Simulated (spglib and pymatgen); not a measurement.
This cell was written in a non-standard basis with a shifted origin.

```
Ho4InIr
1.0
    5.81406    -4.36253    22.30588
   -2.81694     0.81214     9.11792
   -6.45257    -1.68908    -6.87332
Ho In Ir
16 4 4
Direct
  0.34452   0.66196   0.89967
  0.96210   0.04438   0.51725
  0.71295   0.42510   0.89967
  0.10697   0.43950   0.50455
  0.96210   0.42680   0.89967
  0.34452   0.66196   0.28209
  0.09367   0.66366   0.28039
  0.50209   0.04438   0.89967
  0.96210   0.42680   0.51725
  0.09367   0.04438   0.28039
  0.50209   0.04438   0.29479
  0.34452   0.04438   0.28209
  0.50209   0.64926   0.89967
  0.71295   0.42510   0.51895
  0.09367   0.66366   0.89967
  0.71295   0.04438   0.51895
  0.73648   0.71170   0.89967
  0.73648   0.04438   0.23235
  0.40380   0.37706   0.56699
  0.73648   0.04438   0.89967
  0.29417   0.04438   0.46311
  0.29417   0.04438   0.89967
  0.73073   0.60782   0.33623
  0.29417   0.48094   0.89967
```

### Question
Find the space group, the conventional cell and the occupied Wyckoff positions.

### Answer
Cubic, point group -43m, Pearson symbol cF96; the primitive cell holds 24 atoms. Sites, in one of the equivalent choices of origin:

Space group F-43m (No. 216); a = b = c = 13.545 Å, α = β = γ = 90.00°

```csv
atom,site,symmetry,x,y,z
Ho,24f,2.mm,0.0000,0.0000,0.1904
Ho,16e,.3m,0.4012,0.4012,0.4012
Ho,24g,2.mm,0.2500,0.2500,0.5588
In,16e,.3m,0.1668,0.1668,0.1668
Ir,16e,.3m,0.6091,0.6091,0.6091
```

Coordinates from mp-567479 of the Materials Project (computed, not measured). By spglib and pymatgen, symprec 0.01 Å.
